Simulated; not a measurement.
# dicyanoacetylene, between Ni atomic chains

Aim: how well does this molecule conduct, and through which levels?

Calculated with an electronic-structure code; DFT PBE, plane waves, PAW; relaxation of a junction, electrodes held but for their tips, in the first sound run; inputs show where later runs differ.

### 1. Starting point

The cell holds 18 atoms: 12 Ni, 2 N and 4 C. Cell: a = 7.000 Å, b = 7.000 Å, c = 34.750 Å, α = 90.0°, β = 90.0°, γ = 90.0°. Electrodes: Ni atomic chain; the apex atoms were set 10.770 Å apart; the free molecule is N#CC#CC#N. Regions: lower lead, 6 atoms (6 Ni); bridge, 6 atoms (2 N and 4 C); upper lead, 6 atoms (6 Ni). Vacuum lies along a and b. The structure is stacked along c, and the current runs across the ab planes.

### 2. Relaxation of the scattering region

The bridge and the electrodes' tips relax, while 8 atoms stay at the lead's spacing, so that the ends still repeat as a lead. A lower cutoff serves here, since only the geometry is wanted.

Contents of input.yaml:

```yaml
crystal:
  lattice:
    - [7.0, 0.0, 0.0]
    - [0.0, 7.0, 0.0]
    - [0.0, 0.0, 34.7502916402]
  atoms:
    - { symbol: Ni, position: [0.499999845, 0.499999991, 0.0], spin: 1.0 }
    - { symbol: Ni, position: [0.499999845, 0.499999991, 0.062733286], spin: 1.0 }
    - { symbol: Ni, position: [0.499999845, 0.499999991, 0.125466573], spin: 1.0 }
    - { symbol: Ni, position: [0.499999845, 0.499999991, 0.188199859], spin: 1.0 }
    - { symbol: Ni, position: [0.499999845, 0.499999991, 0.250933146], spin: 1.0 }
    - { symbol: Ni, position: [0.499999845, 0.499999991, 0.313666432], spin: 1.0 }
    - { symbol: "N", position: [0.499999985, 0.500000003, 0.373709094] }
    - { symbol: C, position: [0.500000063, 0.500000009, 0.40707734] }
    - { symbol: C, position: [0.500000148, 0.499999999, 0.451369643] }
    - { symbol: C, position: [0.500000155, 0.500000005, 0.485897078] }
    - { symbol: C, position: [0.500000074, 0.500000008, 0.530189374] }
    - { symbol: "N", position: [0.499999992, 0.500000002, 0.56355762] }
    - { symbol: Ni, position: [0.499999845, 0.499999991, 0.623600281], spin: 1.0 }
    - { symbol: Ni, position: [0.499999845, 0.499999991, 0.686333568], spin: 1.0 }
    - { symbol: Ni, position: [0.499999845, 0.499999991, 0.749066854], spin: 1.0 }
    - { symbol: Ni, position: [0.499999845, 0.499999991, 0.811800141], spin: 1.0 }
    - { symbol: Ni, position: [0.499999845, 0.499999991, 0.874533427], spin: 1.0 }
    - { symbol: Ni, position: [0.499999845, 0.499999991, 0.937266714], spin: 1.0 }
magnetization:
  spin_polarized: true
kpoints:
  mp_grid: { grid: [1, 1, 1] }
scf:
  occupations: { method: fermi_dirac, width: 0.1 }
hamiltonian:
  xc: pbe
relax:
  constraints: [{ sites: [0, 1, 2, 3, 14, 15, 16, 17] }]
  f_tol: 0.07
  max_steps: 30
basis:
  ecutwfc: "340 eV"
```

Command:

```bash
$ dft run input.yaml --threads 8 --pin off --max-ram 16384MiB --backend cpu --events-out ev --progress --plain --runs-dir out
```

Numbers of over 12 decimals in the logs are rounded to 6 here.

The log of the run:

```text
Warning: the atoms were moved onto the symmetric positions of the space group found under crystal.symmetry.tolerance 1.0e-5 (fractional; no operation is sought that the atoms, as they stand in a round, miss by more than twice it, and no atom is moved by as much as it), and the run uses the moved positions. Before a round's move an operation carried an atom to 3.30e-6 Å from where it should land, the largest such dist [...]
Warning: basis.ecutwfc = 340 eV is below the records' recommended 420 eV, and the density's cutoff is lower with it unless basis.ecutrho_ratio is high enough to keep the records' density cutoff: compare with a run at a higher cutoff
Engine: dft, aarch64-unknown-linux-gnu
Pseudopotentials: kind: paw
Pseudopotential: Ni, paw, valence charge 18, recommended cutoff 420 eV (normal), Ni.paw
Pseudopotential: N, paw, valence charge 5, recommended cutoff 420 eV (normal), N.paw
Pseudopotential: C, paw, valence charge 4, recommended cutoff 420 eV (normal), C.paw
Functional definition: PBE
  parameter kappa = 0.804
  parameter beta = 0.066725
  exchange = pbe_x(kappa = kappa, mu = beta*pi^2/3)
  correlation = pbe_c(beta = beta)
Crystal: 18 atoms, lattice volume = 1702.764 Å³
Basis set: ecut = 340 eV, 24325 PW (Γ), exchange–correlation on 90×90×432 points (8 copies of the dense FFT grid, shifted against one another)
Bands: 153, of which v1, the nominal top of the filled ones, is band 121 counted from 1 (120 counted from 0)
Symmetry: 16 space group operations
Space group: P4/mmm (ITA 123), of the structure as read, at distance tolerance 1.2e-4 Å
Magnetic group: BNS 123.339 (UNI 999), of the structure as read, at distance tolerance 1.2e-4 Å
k-points: 1
Non-local potential: Ni, projectors of the file, l = 0: 3, l = 1: 2, l = 2: 3, l = 3: 1
Non-local potential: N, projectors of the file, l = 0: 2, l = 1: 2, l = 2: 1
Non-local potential: C, projectors of the file, l = 0: 2, l = 1: 2, l = 2: 1
PAW form: soft (Blöchl's): semilocal exchange-correlation on the pseudo side does not see the compensation charge
PAW one-centre angular grid: Ni, 590 points (default); XC on 64 Gauss nodes
PAW one-centre angular grid: N, 110 points (default); XC on 64 Gauss nodes
PAW one-centre angular grid: C, 110 points (default); XC on 64 Gauss nodes
Initial density: superposition of atomic densities (neutral atoms: chi_scale 0, normalization atom)
Starting moments: Σ|m| = 12 μB on 12 of 18 sites
Initial wavefunctions: pseudopotential atomic-orbital guess
Functional: x = pbe(κ = 0.804, μ = 0.219515), c = pbe(β = 0.066725)
SCF iter   1: F=—  HF=-71798.027489 eV  |F-HF|=—  |Δ(HF+E_count)|=         —  Δρ=3.39e-2 (↑3.39e-2 ↓1.88e-2)  dr2=3.87e1  dr2_m=1.92e0  M=14.183 μB ∫|m|=14.528 μB  β_m=0.30  ethr=3.10e-3  ⟨swp⟩=8.0  Hψ=1365  notcnv=0  defer=1
Mixer restart at iter 1: flushing history
preconditioner: auto → LDOS  [metal: Δε(μ)=0.031 eV  Ē_g=5.014 eV  σ=0.100 eV  W_gap=0.08  n_scr=200 (ndim 8)  ℏωp=10.7 eV  f_vac=0.685  D(μ)=47.98/eV (n_scr^D=348)]
spin=Collinear: LDOS preconditioning applied to the charge; magnetization (m = ρ↑ − ρ↓) channel mixes plain (no charge-response kernel on spin).
SCF iter   2: F=—  HF=-71800.534802 eV  |F-HF|=—  |Δ(HF+E_count)|=    2.51e0  Δρ=1.87e-2 (↑1.87e-2 ↓1.01e-2)  dr2=1.05e1  dr2_m=1.26e0  M=14.540 μB ∫|m|=14.984 μB  β_m=0.48  ethr=3.10e-3  ⟨swp⟩=3.0  Hψ=558  notcnv=0  defer=22
SCF iter   3: F=—  HF=-71807.542221 eV  |F-HF|=—  |Δ(HF+E_count)|=    7.01e0  Δρ=5.23e-3 (↑5.23e-3 ↓4.25e-3)  dr2=9.38e-1  dr2_m=9.72e-2  M=13.976 μB ∫|m|=14.788 μB  β_m=0.57  ethr=3.10e-3  ⟨swp⟩=3.0  Hψ=540  notcnv=0  defer=21
SCF iter   4: F=—  HF=-71809.405027 eV  |F-HF|=—  |Δ(HF+E_count)|=    1.86e0  Δρ=2.29e-3 (↑1.26e-3 ↓2.29e-3)  dr2=5.24e-2  dr2_m=3.39e-2  M=13.778 μB ∫|m|=14.715 μB  β_m=0.66  ethr=3.88e-4  ⟨swp⟩=3.0  Hψ=530  notcnv=0  defer=20
SCF iter   5: F=—  HF=-71809.650112 eV  |F-HF|=—  |Δ(HF+E_count)|=         —  Δρ=2.74e-3 (↑1.02e-3 ↓2.74e-3)  dr2=4.50e-2  dr2_m=5.04e-2  M=13.430 μB ∫|m|=14.313 μB  β_m=0.66  ethr=2.17e-5  ⟨swp⟩=2.0  Hψ=496  notcnv=0  defer=20
SCF iter   6: F=—  HF=-71809.726032 eV  |F-HF|=—  |Δ(HF+E_count)|=   7.59e-2  Δρ=1.62e-3 (↑6.30e-4 ↓1.62e-3)  dr2=1.67e-2  dr2_m=1.81e-2  M=13.304 μB ∫|m|=14.183 μB  β_m=0.83  ethr=1.86e-5  ⟨swp⟩=2.0  Hψ=489  notcnv=0  defer=20
SCF iter   7: F=—  HF=-71809.751609 eV  |F-HF|=—  |Δ(HF+E_count)|=   2.56e-2  Δρ=9.29e-4 (↑2.42e-4 ↓9.29e-4)  dr2=1.20e-2  dr2_m=2.83e-3  M=13.152 μB ∫|m|=14.033 μB  β_m=0.73  ethr=6.90e-6  ⟨swp⟩=2.0  Hψ=491  notcnv=0  defer=20
SCF iter   8: F=—  HF=-71809.750417 eV  |F-HF|=—  |Δ(HF+E_count)|=   1.19e-3  Δρ=1.69e-4 (↑1.31e-4 ↓1.69e-4)  dr2=7.93e-4  dr2_m=9.44e-5  M=13.142 μB ∫|m|=14.026 μB  β_m=0.71  ethr=4.94e-6  ⟨swp⟩=2.0  Hψ=486  notcnv=0  defer=20
SCF iter   9: F=—  HF=-71809.750673 eV  |F-HF|=—  |Δ(HF+E_count)|=   2.56e-4  Δρ=1.10e-4 (↑3.11e-5 ↓1.10e-4)  dr2=1.25e-4  dr2_m=4.95e-5  M=13.149 μB ∫|m|=14.036 μB  β_m=0.74  ethr=3.28e-7  ⟨swp⟩=2.0  Hψ=523  notcnv=0  defer=20
SCF iter  10: F=—  HF=-71809.750732 eV  |F-HF|=—  |Δ(HF+E_count)|=   5.87e-5  Δρ=5.43e-5 (↑1.91e-5 ↓5.43e-5)  dr2=1.48e-5  dr2_m=1.47e-5  M=13.150 μB ∫|m|=14.038 μB  β_m=0.87  ethr=5.17e-8  ⟨swp⟩=2.0  Hψ=430  notcnv=0  defer=20
SCF iter  11: F=—  HF=-71809.750765 eV  |F-HF|=—  |Δ(HF+E_count)|=   3.31e-5  Δρ=5.44e-5 (↑9.50e-6 ↓5.44e-5)  dr2=1.92e-5  dr2_m=1.13e-5  M=13.149 μB ∫|m|=14.038 μB  β_m=0.94  ethr=6.13e-9  ⟨swp⟩=2.0  Hψ=524  notcnv=0  defer=20
SCF iter  12: F=-71809.750724 eV  HF=-71809.750791 eV  |F-HF|=6.71e-5  |Δ(HF+E_count)|=   2.61e-5  Δρ=7.16e-5 (↑1.11e-5 ↓7.16e-5)  dr2=8.57e-5  dr2_m=1.84e-5  M=13.149 μB ∫|m|=14.039 μB  ethr=6.13e-9  ⟨swp⟩=1.0  Hψ=860  notcnv=0
SCF 1 converged in 12 iterations: F = -71809.750724 eV  dr2 = 8.57e-5
  greatest PAW one-centre occupation: 1.002 electrons in one spin orbital (limit 2), on the Ni atom at site 12 (counted from 0), in its partial waves of l = 1
relax step   1: F+E_penalty+E_count = -71809.75072398 eV  Δ(F+E_penalty+E_count) = +0.000e0 eV  max|allowed force component| = 7.961e0 eV/Å  Δτ_max = 0.0000 Å  (12 SCF iters, dr2 threshold 1.00e-4 eV, accepted)
Initial density: handed on by an earlier stage of this run
Starting moments: Σ|m| = 12 μB on 12 of 18 sites; this step starts from the density that it was given
Initial wavefunctions: those handed on with the density
SCF iter   1: F=—  HF=-71811.435788 eV  |F-HF|=—  |Δ(HF+E_count)|=         —  Δρ=7.35e-3 (↑5.48e-3 ↓7.35e-3)  dr2=8.72e0  dr2_m=9.14e-2  M=12.990 μB ∫|m|=14.444 μB  β_m=0.30  ethr=3.10e-3  ⟨swp⟩=5.0  Hψ=929  notcnv=0  defer=19
[...]
SCF iter   1: F=—  HF=-71811.754414 eV  |F-HF|=—  |Δ(HF+E_count)|=         —  Δρ=8.35e-5 (↑8.35e-5 ↓7.73e-5)  dr2=2.81e-4  dr2_m=3.00e-5  M=12.908 μB ∫|m|=13.868 μB  β_m=0.65  ethr=1.03e-6  ⟨swp⟩=2.0  Hψ=533  notcnv=0  defer=28
preconditioner: auto → LDOS  [metal: Δε(μ)=0.033 eV  Ē_g=5.515 eV  σ=0.100 eV  W_gap=0.08  n_scr=104 (ndim 8)  ℏωp=10.9 eV  f_vac=0.715  D(μ)=40.98/eV (n_scr^D=282)]
spin=Collinear: LDOS preconditioning applied to the charge; magnetization (m = ρ↑ − ρ↓) channel mixes plain (no charge-response kernel on spin).
SCF iter   2: F=—  HF=-71811.754650 eV  |F-HF|=—  |Δ(HF+E_count)|=   2.36e-4  Δρ=3.55e-5 (↑3.54e-5 ↓3.55e-5)  dr2=9.11e-5  dr2_m=5.13e-6  M=12.908 μB ∫|m|=13.867 μB  β_m=0.41  ethr=1.16e-7  ⟨swp⟩=2.0  Hψ=562  notcnv=0  defer=28
SCF iter   3: F=—  HF=-71811.754649 eV  |F-HF|=—  |Δ(HF+E_count)|=   8.68e-7  Δρ=2.30e-5 (↑1.83e-5 ↓2.30e-5)  dr2=4.38e-6  dr2_m=3.64e-6  M=12.908 μB ∫|m|=13.868 μB  β_m=0.51  ethr=3.77e-8  ⟨swp⟩=2.0  Hψ=474  notcnv=0  defer=28
SCF iter   4: F=—  HF=-71811.754658 eV  |F-HF|=—  |Δ(HF+E_count)|=   8.90e-6  Δρ=8.67e-6 (↑4.25e-6 ↓8.67e-6)  dr2=3.99e-7  dr2_m=4.41e-7  M=12.908 μB ∫|m|=13.868 μB  β_m=0.58  ethr=1.81e-9  ⟨swp⟩=2.0  Hψ=551  notcnv=0  defer=28
SCF iter   5: F=—  HF=-71811.754659 eV  |F-HF|=—  |Δ(HF+E_count)|=   1.59e-6  Δρ=4.52e-6 (↑2.01e-6 ↓4.52e-6)  dr2=8.56e-8  dr2_m=1.11e-7  M=12.908 μB ∫|m|=13.868 μB  β_m=0.75  ethr=1.65e-10  ⟨swp⟩=2.0  Hψ=552  notcnv=0  defer=28
SCF iter   6: F=—  HF=-71811.754660 eV  |F-HF|=—  |Δ(HF+E_count)|=   2.71e-7  Δρ=3.40e-6 (↑4.81e-7 ↓3.40e-6)  dr2=5.20e-8  dr2_m=4.97e-8  M=12.908 μB ∫|m|=13.868 μB  β_m=0.88  ethr=3.54e-11  ⟨swp⟩=2.0  Hψ=552  notcnv=0  defer=28
SCF iter   7: F=—  HF=-71811.754660 eV  |F-HF|=—  |Δ(HF+E_count)|=   1.07e-7  Δρ=2.18e-6 (↑9.45e-7 ↓2.18e-6)  dr2=4.26e-8  dr2_m=2.03e-8  M=12.908 μB ∫|m|=13.868 μB  β_m=0.94  ethr=2.15e-11  ⟨swp⟩=2.0  Hψ=552  notcnv=0  defer=28
SCF iter   8: F=—  HF=-71811.754660 eV  |F-HF|=—  |Δ(HF+E_count)|=   6.23e-8  Δρ=1.66e-6 (↑8.22e-7 ↓1.66e-6)  dr2=3.29e-8  dr2_m=9.85e-9  M=12.908 μB ∫|m|=13.868 μB  β_m=0.97  ethr=1.76e-11  ⟨swp⟩=2.0  Hψ=540  notcnv=0  defer=28
SCF iter   9: F=—  HF=-71811.754660 eV  |F-HF|=—  |Δ(HF+E_count)|=   3.17e-8  Δρ=1.28e-6 (↑5.00e-7 ↓1.28e-6)  dr2=1.63e-8  dr2_m=7.08e-9  M=12.908 μB ∫|m|=13.868 μB  β_m=0.98  ethr=1.36e-11  ⟨swp⟩=2.0  Hψ=537  notcnv=0  defer=28
SCF iter  10: F=—  HF=-71811.754660 eV  |F-HF|=—  |Δ(HF+E_count)|=   1.67e-8  Δρ=2.46e-6 (↑4.13e-7 ↓2.46e-6)  dr2=1.12e-7  dr2_m=2.34e-8  M=12.908 μB ∫|m|=13.868 μB  β_m=0.99  ethr=6.72e-12  ⟨swp⟩=3.0  Hψ=556  notcnv=0  defer=28
SCF iter  11: F=—  HF=-71811.754660 eV  |F-HF|=—  |Δ(HF+E_count)|=   1.98e-8  Δρ=9.68e-7 (↑3.01e-7 ↓9.68e-7)  dr2=1.11e-8  dr2_m=3.24e-9  M=12.908 μB ∫|m|=13.868 μB  β_m=1.00  ethr=6.72e-12  ⟨swp⟩=2.0  Hψ=567  notcnv=0  defer=28
SCF iter  12: F=-71811.754660 eV  HF=-71811.754660 eV  |F-HF|=8.63e-8  |Δ(HF+E_count)|=   1.46e-8  Δρ=2.38e-6 (↑2.73e-7 ↓2.38e-6)  dr2=9.92e-8  dr2_m=2.46e-8  M=12.909 μB ∫|m|=13.868 μB  ethr=4.57e-12  ⟨swp⟩=1.0  Hψ=879  notcnv=0
SCF 7 converged in 12 iterations: F = -71811.754660 eV  dr2 = 9.92e-8
relax step   7: F+E_penalty+E_count = -71811.75465989 eV  Δ(F+E_penalty+E_count) = -1.813e-4 eV  max|allowed force component| = 5.181e-3 eV/Å  Δτ_max = 0.0024 Å  (12 SCF iters, accepted)
NSCF: frozen V_eff on 1 k-points
the band table was solved once a step of the walk had ended and its energy, with any forces and stress, was formed, with the checks that follow a solve (1467 applications of the Hamiltonian). They found nothing against the state; the energy, forces and stress were not computed again (output.eigenvalues in the input reference)
SCF converged after 12 iterations
Magnetization: 12.9085 μB (127.4543 up, 114.5457 down)
Absolute magnetization: 13.8696 μB (∫|ρ↑−ρ↓|, with the PAW one-centre terms)
Spin contamination: 0.2176 ħ² per cell (⟨S²⟩ above its minimum at these occupations)
Per-site moments (μB) at R_I (Å): [(1.094257, 0.899250), (1.099240, 0.899250), (1.123194, 0.899250), (1.088737, 0.899250), (1.154500, 0.973035), (0.669003, 0.739632), (-0.014187, 0.494166), (-0.00725715, 0.494166), (-0.012035, 0.518159), (-0.012035, 0.518159), (-0.00725715, 0.494166), (-0.014187, 0.494166), (0.669003, 0.739632), (1.154500, 0.973035), (1.088737, 0.899250), (1.123194, 0.899250), (1.099240, 0.899250), (1.094257, 0.899250)]
Free energy (F): -71811.754660 eV
Harris-Foulkes:  -71811.754660 eV  (|F-HF|=8.63e-8)
Internal energy: -71810.444813 eV  (E = F + TS)
E sigma→0 (E₀):  -71811.099736 eV
Entropy (-TS):   -1.309847 eV (-72.769 meV/atom)
Fermi energy:    -2.733349 eV
--- Per-component energies (eV) ---
  E_band       = -8057.330144
  E_kinetic    = 3966.703957
  E_local      = -108252.631437  (includes V_loc(G=0)·N_el)
  E_nonlocal   = 7968.752888
  E_hartree    = 48224.129541
  E_xc         = -1267.028734
  E_vxc        = -1615.268434  (∫ρ·V_xc dr)
  E_paw        = -20318.425772  (= ΣΔE_a)
  E_vpaw       = -6573.140832  (= ΣTr[D̂ρ^β])
  E_aug_tail   = -0.001748  (compensation charges beyond the density's cutoff)
  E_ewald      = -2131.943508
  E_smearing   = -1.309847  (= −TS)
  E_closure    = 0.000000  (closes the sum)
  Σ components = -71811.754660   (vs F -71811.754660, Δ=0.00e0)
--- Forces (eV/Å), atoms counted from 1 ---
  atom   1  Ni    -0.00000000    -0.00000000     0.06134316
  atom   2  Ni    -0.00000000     0.00000000     0.03028791
  atom   3  Ni     0.00000000    -0.00000000     0.15958555
  atom   4  Ni     0.00000000     0.00000000     0.60334052
  atom   5  Ni     0.00000000    -0.00000000     0.00116094
  atom   6  Ni    -0.00000000     0.00000000    -0.00052763
  atom   7  N     -0.00000000     0.00000000    -0.00417517
  atom   8  C      0.00000000     0.00000000     0.00518059
  atom   9  C     -0.00000000    -0.00000000    -0.00210210
  atom  10  C     -0.00000000     0.00000000     0.00210210
  atom  11  C      0.00000000     0.00000000    -0.00518059
  atom  12  N     -0.00000000     0.00000000     0.00417517
  atom  13  Ni    -0.00000000    -0.00000000     0.00052763
  atom  14  Ni     0.00000000     0.00000000    -0.00116094
  atom  15  Ni    -0.00000000     0.00000000    -0.60334052
  atom  16  Ni     0.00000000    -0.00000000    -0.15958555
  atom  17  Ni    -0.00000000     0.00000000    -0.03028791
  atom  18  Ni    -0.00000000    -0.00000000    -0.06134316
  max |Σ_I F_I| component: 1.18e-16 eV/Å
--- Band table (eV) ---
  k-point 0 ↑: bands = [... 117 lower, -3.6607, -3.6076, -3.5394, -3.5394, -3.5265, -3.5223, -3.5223, -3.4784, ... 28 higher]
  k-point 0 ↓: bands = [... 117 lower, -2.6970, -2.6533, -2.6492, -2.5747, -2.5269, -2.4271, -2.4271, -2.3986, ... 28 higher]
--- Relaxed structure (7 steps of the walk, 7 accepted, 0 SCFs on fresh bases) ---
  F+E_penalty+E_count = -71811.75465989 eV   max|allowed force component| = 5.181e-3 eV/Å
  atoms:
    - { symbol: Ni, position: [0.5, 0.5, 2.222222436929242e-10] }
    - { symbol: Ni, position: [0.5, 0.5, 0.062733] }
    - { symbol: Ni, position: [0.5, 0.5, 0.125467] }
    - { symbol: Ni, position: [0.5, 0.5, 0.188200] }
    - { symbol: Ni, position: [0.5, 0.5, 0.258086] }
    - { symbol: Ni, position: [0.5, 0.5, 0.325967] }
    - { symbol: N, position: [0.5, 0.500000, 0.377565] }
    - { symbol: C, position: [0.5, 0.500000, 0.412038] }
    - { symbol: C, position: [0.5, 0.500000, 0.450560] }
    - { symbol: C, position: [0.500000, 0.5, 0.486707] }
    - { symbol: C, position: [0.5, 0.5, 0.525228] }
    - { symbol: N, position: [0.500000, 0.500000, 0.559702] }
    - { symbol: Ni, position: [0.5, 0.5, 0.611300] }
    - { symbol: Ni, position: [0.5, 0.5, 0.679181] }
    - { symbol: Ni, position: [0.5, 0.5, 0.749067] }
    - { symbol: Ni, position: [0.5, 0.5, 0.811800] }
    - { symbol: Ni, position: [0.5, 0.5, 0.874533] }
    - { symbol: Ni, position: [0.5, 0.5, 0.937267] }
```

The job ended after 85 s (8 threads of Arm Neoverse V1, shared host; peak memory 1.7 GiB).

The steps of the relaxation:

```tsv
step	energy less that of the first step (eV)	largest force component (eV/Å)
1	0.0000	7.9614
2	-1.2151	3.7857
3	-1.7751	1.3574
4	-1.9238	1.3761
5	-2.0012	0.3538
6	-2.0038	0.1175
7	-2.0039	0.0052
```

Forces are held to the 16 operations that the run works with; a distortion that breaks them can't arise in this run.

The atoms that moved most (Å):

```tsv
atom	dx	dy	dz	length
Ni6	0.000	0.000	0.427	0.427
Ni13	0.000	0.000	-0.427	0.427
Ni5	0.000	0.000	0.249	0.249
Ni14	0.000	0.000	-0.249	0.249
C8	0.000	0.000	0.172	0.172
C11	0.000	0.000	-0.172	0.172
N7	0.000	0.000	0.134	0.134
N12	0.000	0.000	-0.134	0.134
```

This step gave:

```yaml
energy_at_zero_smearing: -71811.0997 eV
total_moment: 12.91 μB
absolute_moment: 13.87 μB
```

Site moment by atom:

```tsv
atom	site moment (μB)
Ni1	1.09
Ni2	1.10
Ni3	1.12
Ni4	1.09
Ni5	1.15
Ni6	0.67
N7	-0.01
C8	-0.01
C9	-0.01
C10	-0.01
C11	-0.01
N12	-0.01
Ni13	0.67
Ni14	1.15
Ni15	1.09
Ni16	1.12
Ni17	1.10
Ni18	1.09
```

The largest force component on a free atom ends at 0.005 eV/Å, under the limit of 0.07. The apex atoms end 9.92 Å apart, and their nearest bridge atoms lie at 1.79 Å (Ni–N) and 1.79 Å (Ni–N).

(Continued in part 2 of 3.)

[Logs are printed without paths, hosts, clocks, repeated set-up lines and the standing remarks that a program may print on its own settings, such as how far it seeks lower states.]

[Hosts, paths, dates, database ids (printed as entryN), source tags and the programs' standing remarks are cut or masked in the printed files.]
